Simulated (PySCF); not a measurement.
Gas-phase reaction: SnCl4 + SnH2 + 2 H = 2 SnH2Cl2

Method: PySCF energies plus ideal-gas RRHO corrections (1 bar). † marks an energy on the PBE0/def2-TZVP geometry and frequencies; other levels use their own. MP2 and CCSD(T) freeze the core. Open shells (unrestricted): H (multiplicity 2); the rest are closed-shell singlets. Sn: scalar-relativistic def2 core potential, no spin-orbit coupling. SnH2, SnH2Cl2: computed as isolated molecules; such fragments, hydroxides, amides, oligomers or adducts are transient or little studied in the gas. MP2 isn't extrapolated to the basis-set limit. CCSD(T) isn't extrapolated to the basis-set limit.

PBE0/def2-TZVP gives ΔH°(298 K) = -527 kJ.

### Question
What do CCSD(T)/def2-TZVPP†, MP2/def2-TZVPP†, PBE/def2-SVP give?

### Answer
CCSD(T)/def2-TZVPP†: -539 kJ; MP2/def2-TZVPP†: -514 kJ; PBE/def2-SVP: -508 kJ. For scale, ΔH°(298 K) is -527 kJ at this level, -539 kJ at ωB97M-V/def2-TZVP†, and runs from -586 to -442 kJ over the 18 levels computed († marks an energy on the PBE0/def2-TZVP geometry).
